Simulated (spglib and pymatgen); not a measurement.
## Cs2RbInF6: one structure

This cell was written in a non-standard basis with a shifted origin.

```cif
data_Cs2F6InRb
_chemical_formula_sum 'Cs2 F6 In1 Rb1'
_space_group_name_H-M_alt 'P 1'
_space_group_IT_number 1
_cell_length_a 6.81546
_cell_length_b 11.80473
_cell_length_c 9.63852
_cell_angle_alpha 65.905
_cell_angle_beta 90.000
_cell_angle_gamma 150.000
loop_
_space_group_symop_operation_xyz
  'x, y, z'
loop_
_atom_site_label
_atom_site_type_symbol
_atom_site_fract_x
_atom_site_fract_y
_atom_site_fract_z
_atom_site_occupancy
Cs1 Cs 0.76155 0.54413 0.90400 1
Cs2 Cs 0.76155 0.54413 0.40400 1
F1 F 0.38383 0.10527 0.87343 1
F2 F 0.70041 0.98299 0.43457 1
F3 F 0.26155 0.54413 0.87343 1
F4 F 0.13927 0.98299 0.43457 1
F5 F 0.82269 0.10527 0.87343 1
F6 F 0.26155 0.54413 0.43457 1
In1 In 0.26155 0.54413 0.65400 1
Rb1 Rb 0.26155 0.54413 0.15400 1
```

Question: Determine the space group and list the independent atoms.

Answer: Cubic, point group m-3m, Pearson symbol cF40; the primitive cell holds 10 atoms. Sites, in one of the equivalent choices of origin:

Space group Fm-3m (No. 225); a = 9.6385 Å, b = 9.6385 Å, c = 9.6385 Å, α = 90.00°, β = 90.00°, γ = 90.00°

| atom | site | symmetry | x | y | z |
|---|---|---|---|---|---|
| Cs | 8c | -43m | 0.2500 | 0.2500 | 0.2500 |
| Rb | 4b | m-3m | 0.5000 | 0.5000 | 0.5000 |
| In | 4a | m-3m | 0.0000 | 0.0000 | 0.0000 |
| F | 24e | 4m.m | 0.0000 | 0.0000 | 0.2194 |

Coordinates from mp-989605 of the Materials Project (computed, not measured). By spglib and pymatgen, symprec 0.01 Å.
